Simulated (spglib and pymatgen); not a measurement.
## Zr$_{2}$Zn: one structure

```yaml
crystal:
  lattice:
    - [-1.64365, 1.64365, 5.66976]
    - [1.64365, -1.64365, 5.66976]
    - [1.64365, 1.64365, -5.66976]
  atoms:
    - { symbol: Zr, position: [0.65614, 0.65614, 0.00000] }
    - { symbol: Zr, position: [0.34386, 0.34386, 0.00000] }
    - { symbol: Zn, position: [0.00000, 0.00000, 0.00000] }
```

Question: Convert this structure to an XYZ file.

Answer: 
```xyz
3
Lattice="-1.6437 1.6437 5.6698 1.6437 -1.6437 5.6698 1.6437 1.6437 -5.6698" Properties=species:S:1:pos:R:3 pbc="T T T"
Zr     0.0000     0.0000     7.4403
Zr     0.0000     0.0000     3.8992
Zn     0.0000     0.0000     0.0000
```

The structure is the DFT-relaxed one (GGA, GGA+U or r2SCAN) of Materials Project entry mp-1018105. By spglib and pymatgen, symprec 0.01 Å.
